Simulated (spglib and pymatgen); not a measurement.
**HoMgGa: a form to analyse**

Space group P-62m (No. 189); a = b = 7.200 Å, c = 4.405 Å, α = β = 90.00°, γ = 120.00°

```csv
atom,site,symmetry,x,y,z
Ho,3f,m2m,0.0000,0.5739,0.0000
Mg,3g,m2m,0.7557,0.7557,0.5000
Ga,2d,-6..,0.3333,0.6667,0.5000
Ga,1a,-62m,0.0000,0.0000,0.0000
```

Which lines does a powder of this crystal give with neutron radiation (λ = 1.5401 Å)?

Simulated powder pattern, neutron, λ = 1.5401 Å (kinematic, ideal powder, no thermal factors, coherent scattering alone; the 30 strongest lines at most, above 1 %, up to 2θ = 90°):

```
2θ (°)  I/Imax (%)         hkl
------  ----------  ----------
28.60          7.9  (2 0 -2 0)
32.07           60  (1 1 -2 1)
35.23          100  (2 0 -2 1)
38.14           35  (2 1 -3 0)
40.93           35      (0002)
43.49           24  (3 0 -3 0)
43.50           27  (2 1 -3 1)
50.66           11  (2 2 -4 0)
50.69          5.6  (2 0 -2 2)
52.88           13  (3 1 -4 0)
57.16           25  (3 1 -4 1)
57.18           35  (2 1 -3 2)
59.21          5.5  (4 0 -4 0)
61.25           27  (3 0 -3 2)
67.08           15  (2 2 -4 2)
68.94           16  (4 1 -5 0)
68.94           48  (3 2 -5 1)
68.96           17  (3 1 -4 2)
69.00           17  (1 1 -2 3)
70.86           32  (2 0 -2 3)
72.64           19  (4 1 -5 1)
74.49          8.1  (4 0 -4 2)
76.27          7.1  (5 0 -5 0)
76.33           11  (2 1 -3 3)
79.84          9.3  (3 3 -6 0)
79.85           14  (5 0 -5 1)
83.40           25  (4 1 -5 2)
85.14           14  (4 2 -6 1)
86.94           14  (3 1 -4 3)
88.73           11      (0004)
```

Coordinates from mp-1205995 of the Materials Project (computed, not measured). Worked out with spglib and pymatgen to 0.01 Å.
